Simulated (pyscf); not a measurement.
PySCF, gas phase, ωB97X-D3(BJ)/def2-SVP geometries. Correlated levels are frozen-core, on RHF or UHF. ΔMP2 is the change of the MP2 total energy from the triple- to the quadruple-zeta basis.

How much does it cost (ΔH, 298 K, CCSD(T)/def2-TZVPP + ΔMP2(QZVPP)) to split HO–SiH₂–AlH₂ (SMILES O[SiH2][AlH2]) at its Al–Si bond into HO–SiH₂• + AlH₂•?

Al–Si to HO–SiH₂• + AlH₂•: 2.92 eV. The radicals are drawn with the spin at the cut bond; how far it spreads was not checked. Other isomers of HO–SiH₂• were not searched in full and may lie lower. The CCSD(T) − MP2 part came from the unnamed code, without density fitting, on the same reference.
